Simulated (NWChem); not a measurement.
Species: CH$_{4}$MgN$_{2}$O

```xyz
9

Mg    -0.0011    -0.6901     0.0082
O     -0.0012    -2.4807     0.1071
H     -0.0032    -3.3067    -0.3684
C      0.0000     1.7334     0.0027
N     -0.0002     1.0406    -1.1214
N      0.0000     1.0414     1.1265
H      0.0001     2.8396     0.0023
H     -0.0004     1.5726    -1.9814
H     -0.0002     1.5710     1.9879
```
Atoms are numbered in this order, from 1.

Program: NWChem. Structure relaxed at the PBE0/def2-SVP level. GIAO values for the isolated, static molecule; σ is the absolute isotropic shielding, δ = σ(reference) − σ with the isolated reference molecule computed at the same levels (13C: tetramethylsilane, 1H: tetramethylsilane, 15N: ammonia, 17O: water).

### Question
What does the run give for PBE/pcSseg-1? Quantities: σ Mg1 (ppm); δ O2 (ppm); δ H3 (ppm); δ C4 (ppm); δ N5 (ppm); δ H8 (ppm); δ H9 (ppm).

### Answer
The σ Mg1 (ppm) is 519.6. The δ O2 (ppm) is -36.5. The δ H3 (ppm) comes out as -0.65. The δ C4 (ppm) comes out as 167.4 and the δ N5 (ppm) is 157.6. The δ H8 (ppm) is 4.43. The δ H9 (ppm) is 4.45.
